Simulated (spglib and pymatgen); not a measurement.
**LaCeAl₂O₆ in R32**

Space group R32, hexagonal axes (No. 155); a = 5.392 Å, b = 5.392 Å, c = 13.179 Å, α = 90.00°, β = 90.00°, γ = 120.00°

```json
[
 {"atom": "La", "site": "3a", "symmetry": "32", "x": "0.0000", "y": "0.0000", "z": "0.0000"},
 {"atom": "Ce", "site": "3b", "symmetry": "32", "x": "0.0000", "y": "0.0000", "z": "0.5000"},
 {"atom": "Al", "site": "6c", "symmetry": "3.", "x": "0.0000", "y": "0.0000", "z": "0.2501"},
 {"atom": "O", "site": "9e", "symmetry": ".2", "x": "0.5269", "y": "0.5269", "z": "0.5000"},
 {"atom": "O", "site": "9d", "symmetry": ".2", "x": "0.0000", "y": "0.5257", "z": "0.0000"}
]
```

Problem. Expand the sites to the full conventional cell.

Solution. 30 atoms, in fractional coordinates:

```tsv
atom	x	y	z
La	0.0000	0.0000	0.0000
La	0.3333	0.6667	0.6667
La	0.6667	0.3333	0.3333
Ce	0.0000	0.0000	0.5000
Ce	0.3333	0.6667	0.1667
Ce	0.6667	0.3333	0.8333
Al	0.0000	0.0000	0.2500
Al	0.0000	0.0000	0.7500
Al	0.3333	0.6667	0.4167
Al	0.3333	0.6667	0.9167
Al	0.6667	0.3333	0.0833
Al	0.6667	0.3333	0.5833
O	0.0000	0.4731	0.5000
O	0.1398	0.3333	0.8333
O	0.1936	0.8602	0.8333
O	0.3333	0.1398	0.1667
O	0.4731	0.0000	0.5000
O	0.5269	0.5269	0.5000
O	0.6667	0.8064	0.8333
O	0.8064	0.6667	0.1667
O	0.8602	0.1936	0.1667
O	0.0000	0.5257	0.0000
O	0.1410	0.8076	0.3333
O	0.1924	0.3333	0.3333
O	0.3333	0.1924	0.6667
O	0.4743	0.4743	0.0000
O	0.5257	0.0000	0.0000
O	0.6667	0.8590	0.3333
O	0.8076	0.1410	0.6667
O	0.8590	0.6667	0.6667
```

Structure: Materials Project mp-1225482, relaxed with DFT. Worked out with spglib and pymatgen to 0.01 Å.
